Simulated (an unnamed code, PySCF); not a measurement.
Isomers of H4Si2: 1 is [SiH2]=[SiH2], 2 is [SiH][SiH3]; one conformer of each (the lowest of an xTB search), B3LYP-D3(BJ)/def2-TZVP minima.
Isomer 1 (charge 0, multiplicity 1):
```xyz
6

Si     1.055    -0.002     0.227
Si    -1.055     0.002    -0.227
H      1.837     1.238     0.036
H      1.849    -1.220    -0.039
H     -1.849     1.220     0.039
H     -1.837    -1.238    -0.036
```
Isomer 2 (charge 0, multiplicity 1):
```xyz
6

Si     1.6749    -0.7839    -0.3982
Si    -0.5832    -0.0484    -0.0726
H      2.1351     0.4154     0.4211
H     -0.7407     1.3264    -0.6232
H     -0.8803     0.0040     1.3858
H     -1.6058    -0.9135    -0.7130
```

No zero-point or thermal terms.

Correlated levels freeze the cores. CBS: X⁻³ extrapolation of the correlation energy, Hartree–Fock from the larger set.

The values were computed with the unnamed code (Gaussian basis) for Hartree–Fock, density functionals and correlated methods; PySCF for the dispersion terms. Each number belongs to the level named beside it.

The comparison value is 7.69 kcal/mol (CCSD(T)/CBS(cc-pV(T+d)Z, cc-pV(Q+d)Z)). It is a level with limits of its own, not the exact answer.

Order these levels by how close they come to the comparison value for the electronic energy of isomer 2 less that of isomer 1, closest first: SVWN5/def2-TZVPP, wB97X-V/def2-TZVPP, B2PLYP-D4/def2-TZVPP. Give each level's value less the comparison value.

B2PLYP-D4/def2-TZVPP (-0.58 kcal/mol), wB97X-V/def2-TZVPP (-3.81 kcal/mol), SVWN5/def2-TZVPP (4.59 kcal/mol)

The unnamed code is a program for electronic structure.
